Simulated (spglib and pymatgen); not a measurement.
AlTlSi₃O₈: a form to analyse

Space group P-1 (No. 2); a = 7.3639 Å, b = 7.7821 Å, c = 8.1155 Å, α = 111.10°, β = 105.81°, γ = 103.46°

| atom | site | symmetry | x | y | z |
|---|---|---|---|---|---|
| Al | 2i | 1 | 0.2182 | 0.8151 | 0.2024 |
| Tl | 2i | 1 | 0.1550 | 0.2959 | 0.2916 |
| Si | 2i | 1 | 0.6607 | 0.3962 | 0.1529 |
| Si | 2i | 1 | 0.6533 | 0.1597 | 0.3952 |
| Si | 2i | 1 | 0.2281 | 0.2010 | 0.8224 |
| O | 2i | 1 | 0.7798 | 0.3370 | 0.0158 |
| O | 2i | 1 | 0.7673 | 0.0050 | 0.3254 |
| O | 2i | 1 | 0.2538 | 0.7225 | 0.3719 |
| O | 2i | 1 | 0.2669 | 0.3604 | 0.7340 |
| O | 2i | 1 | 0.0171 | 0.1528 | 0.8509 |
| O | 2i | 1 | 0.7180 | 0.3321 | 0.3262 |
| O | 2i | 1 | 0.4093 | 0.0491 | 0.2980 |
| O | 2i | 1 | 0.4120 | 0.2984 | 0.0368 |

Primitive lattice vectors (Å):
```
 7.3639   0.0000   0.0000
-1.8120   7.5682   0.0000
-2.2106  -3.5337   6.9633
```

**Question.** Give the reciprocal lattice vectors (with 2π) and the volume of the Brillouin zone.

**Answer.** rows in 1/Å:
```
0.8532  0.2043  0.3745
0.0000  0.8302  0.4213
0.0000  0.0000  0.9023
```

Zone volume 0.6392 Å⁻³.

**Question.** Reduce the Γ-centred 4×4×4 Monkhorst–Pack mesh by symmetry and time reversal: how many points are left?

**Answer.** 36 of 64.

The structure is the DFT-relaxed one (GGA, GGA+U or r2SCAN) of Materials Project entry mp-1228177. (spglib and pymatgen; tolerance 0.01 Å.)
